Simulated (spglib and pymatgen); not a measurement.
A powder of Dy(CuO2)2 is tetragonal.

Simulated powder pattern, Cu Kα1, λ = 1.54056 Å (kinematic, ideal powder, no thermal factors, no anomalous dispersion; the 18 strongest lines at most, above 1 %, up to 2θ = 90°):

```json
[
 {"2θ (°)": "18.29", "I/Imax (%)": "13"},
 {"2θ (°)": "29.19", "I/Imax (%)": "58"},
 {"2θ (°)": "31.80", "I/Imax (%)": "15"},
 {"2θ (°)": "32.27", "I/Imax (%)": "51"},
 {"2θ (°)": "36.93", "I/Imax (%)": "100"},
 {"2θ (°)": "37.06", "I/Imax (%)": "21"},
 {"2θ (°)": "50.06", "I/Imax (%)": "13"},
 {"2θ (°)": "50.38", "I/Imax (%)": "22"},
 {"2θ (°)": "55.05", "I/Imax (%)": "27"},
 {"2θ (°)": "56.95", "I/Imax (%)": "17"},
 {"2θ (°)": "60.05", "I/Imax (%)": "20"},
 {"2θ (°)": "60.53", "I/Imax (%)": "28"},
 {"2θ (°)": "62.80", "I/Imax (%)": "7.8"},
 {"2θ (°)": "66.44", "I/Imax (%)": "9.7"},
 {"2θ (°)": "75.80", "I/Imax (%)": "9.9"},
 {"2θ (°)": "79.88", "I/Imax (%)": "9.5"},
 {"2θ (°)": "80.97", "I/Imax (%)": "6.9"},
 {"2θ (°)": "87.86", "I/Imax (%)": "7.5"}
]
```

**Question.** Index the lines and give the lattice centring and cell parameters.

**Answer.** Centring I, a = 5.6240 Å, b = 5.6240 Å, c = 9.5563 Å, α = 90.00°, β = 90.00°, γ = 90.00°. Lines: 18.29° (101), 29.19° (112), 31.80° (200), 32.27° (103), 36.93° (211)+(121), 37.06° (202), 50.06° (204), 50.38° (105), 55.05° (132)+(312), 56.95° (303), 60.05° (321)+(231), 60.53° (224), 62.80° (116), 66.44° (400), 75.80° (143)+(413), 79.88° (127)+(217), 80.97° (316)+(136), 87.86° (415)+(145). The structure behind the pattern has space group I4₁/a, origin choice 1 (No. 88); the lines alone need not fix it.

Structure: Materials Project mp-9420, relaxed with DFT. Worked out with spglib and pymatgen to 0.01 Å.
